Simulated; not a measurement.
The band gap in a series of structures.

Cell A: a layer of MoS2 (R3m), 13 atoms, hexagonal cell of 6.31 Å (34.4 Å²), symmetry P3m1, 4.5 Å thick under 16 Å of vacuum, in-plane vectors held at the crystal's; planes from bottom to top: S4 | Mo4 | S4 | O, its two faces unlike (dipole correction applied); added, foreign or displaced atoms, above the top plane: O bound to 1 S at 1.48 Å; the host is a cell from a database of computed structures that this text hasn't matched to a measured one; spin state with PBE: run without spin, k-point mesh 6×6×1.
```xyz
13
Lattice="6.3063 0.0000 0.0000 3.1531 5.4614 0.0000 0.0000 0.0000 20.2980" Properties=species:S:1:pos:R:3 pbc="T T T"
Mo    -0.0233    -0.0134     9.4440
S      1.5766     0.9102    10.9340
S      1.5766     0.9102     7.9042
Mo     1.5766     2.7576     9.4440
S      3.1522     3.6414    11.0297
S      3.1650     3.6341     7.8724
Mo     3.1764    -0.0134     9.4440
S      4.7297     0.9092    11.0297
S      4.7297     0.9239     7.8724
Mo     4.7297     2.7307     9.4576
S      6.3072     3.6414    11.0297
S      6.2944     3.6341     7.8724
O      1.5766     0.9102    12.4170
```

Cell B: a layer of MoS2 (R3m), 12 atoms, hexagonal cell of 6.31 Å (34.4 Å²), symmetry P3m1, 3.2 Å thick under 16 Å of vacuum, in-plane vectors held at the crystal's; planes from bottom to top: S4 | Mo4 | O | S3, its two faces unlike (dipole correction applied); added, foreign or displaced atoms, within the planes: O bound to 3 Mo at 2.08 Å; the host is a cell from a database of computed structures that this text hasn't matched to a measured one; spin state with PBE: run without spin, k-point mesh 6×6×1.
```
CELL_PARAMETERS angstrom
      6.30625     0.00000     0.00000
      3.15313     5.46138     0.00000
      0.00000     0.00000    18.90885
ATOMIC_POSITIONS crystal
  Mo 0.00515 0.00515 0.50047
  O  0.16667 0.16667 0.55842
  S  0.16667 0.16667 0.41335
  Mo 0.00515 0.48971 0.50047
  S  0.16601 0.66699 0.58386
  S  0.16252 0.66874 0.41898
  Mo 0.48971 0.00515 0.50047
  S  0.66699 0.16601 0.58386
  S  0.66874 0.16252 0.41898
  Mo 0.50000 0.50000 0.50105
  S  0.66699 0.66699 0.58386
  S  0.66874 0.66874 0.41898
```

Computed with an electronic-structure code (plane waves, PAW), the program's default PAW set, cutoff 420 eV, 500 eV for r2SCAN. The structures are at rest with PBE+D3(BJ), within the held lattices; other levels are single points on them. HSE06 runs on coarser k-point meshes, which give the PBE gaps of the finer ones within 0.03 eV. Neutral cells; Fermi-Dirac smearing of at most 0.05 eV in the solids, energies taken to zero width. The lattices are those relaxed with PBE+D3(BJ), so at other levels the solids can be strained, which adds to the spread. No structure search was made; lower ones may exist. The d electrons get no Hubbard U. Values are for these cell sizes. The runs are scalar-relativistic, without spin-orbit coupling. A dispersion term ran beside these levels; it doesn't touch the electrons. Gaps are highest filled to lowest empty Kohn-Sham level on the run's k-point mesh, states of defects and surfaces included; edges off the mesh make the true gap smaller, and under 0.08 eV counts as none.

Q: Predict the band gap (eV) of each cell with r2SCAN.

A: 
| cell | r2SCAN |
|---|---|
| A | 1.74 |
| B | 1.33 |

With r2SCAN the value of A exceeds that of B by 0.41 eV.

Q: Does the picture change with the functional?

A: 
```json
[
 {"system": "A", "PBE": "1.61", "HSE06": "2.10"},
 {"system": "B", "PBE": "1.25", "HSE06": "1.76"}
]
```

With PBE the value of A exceeds that of B by 0.36 eV. With HSE06 the value of A exceeds that of B by 0.34 eV.

The program is a code for electronic structure.
